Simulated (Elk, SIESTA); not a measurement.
A SIESTA input for a self-consistent single point of Ge3Pd (P1, 4 atoms in the cell) (DFT, GGA PBEsol, numerical atomic orbitals DZP, PseudoDojo PBEsol standard norm-conserving potentials (rewritten from UPF to PSML)):

```
# files in the folder: Ge.psml Pd.psml (PseudoDojo PBEsol standard)
SystemName  Ge3Pd
SystemLabel siesta

NumberOfAtoms                4
NumberOfSpecies              2
%block ChemicalSpeciesLabel
  1 32 Ge
  2 46 Pd
%endblock ChemicalSpeciesLabel
LatticeConstant              1.0 Bohr
%block LatticeVectors
     7.827283403    0.000000000    0.000000000
     0.000000000    7.827283403    0.000000000
     0.000000000    0.000000000    7.827283403
%endblock LatticeVectors
AtomicCoordinatesFormat      ScaledCartesian
%block AtomicCoordinatesAndAtomicSpecies
     0.009964132    3.913508638    3.918846845  1
     3.920694084   -0.000665319    3.929476296  1
     3.947392947    3.911168280    0.004719852  1
    -0.050767760    0.003271804   -0.025759590  2
%endblock AtomicCoordinatesAndAtomicSpecies

XC.functional                GGA
XC.authors                   PBEsol
PAO.BasisSize                DZP
PAO.EnergyShift              0.01 Ry
MeshCutoff                   300 Ry
%block kgrid.MonkhorstPack
    5   0   0  0.0
    0   5   0  0.0
    0   0   5  0.0
%endblock kgrid.MonkhorstPack
OccupationFunction           MP
OccupationMPOrder            0
ElectronicTemperature        272.0 meV

MaxSCFIterations             150
SCF.Mixer.Method             Pulay
SCF.Mixer.Weight             0.1
SCF.Mixer.History            6
SCF.DM.Tolerance             1.0E-05
Diag.ParallelOverK           true
WriteForces                  true
```

Q: Give the Elk input for the same structure, mesh, smearing and functional.

A: This is the input that was run; spellings and numerical settings could be chosen otherwise.

```
tasks
  0

xctype
  22

tforce
  .true.

rgkmax
  7.5

gmaxvr
  18.0

lmaxapw
  10

lmaxo
  8

nxlo
  2

lorbcnd
  .true.

lradstp
  2

nrmtscf
  2.0

lmaxi
  4

stype
  0

swidth
  0.00999582

avec
    7.8272834027    0.0000000000    0.0000000000
    0.0000000000    7.8272834027    0.0000000000
    0.0000000000    0.0000000000    7.8272834027

sppath
  './'

atoms
  2   : nspecies
  'Ge.in'   : spfname
  3   : natoms; atposl, bfcmt below
  0.0012730000  0.4999830000  0.5006650000    0.0 0.0 0.0
  0.5009010000  -0.0000850000  0.5020230000    0.0 0.0 0.0
  0.5043120000  0.4996840000  0.0006030000    0.0 0.0 0.0
  'Pd.in'   : spfname
  1   : natoms; atposl, bfcmt below
  -0.0064860000  0.0004180000  -0.0032910000    0.0 0.0 0.0

ngridk
  5 5 5
```

Basis, cutoffs, solver keys and any potentials are the target program's own. This input uses DFT, PBEsol, all-electron FP-LAPW, Elk's shipped species files, APW+lo basis with extra local orbitals.

The starting cell comes from a database of computed structures (which also holds hypothetical and non-ambient phases and stackings), without a prior relaxation at this level. Its atoms were displaced at random from the sites of space group no. 221.
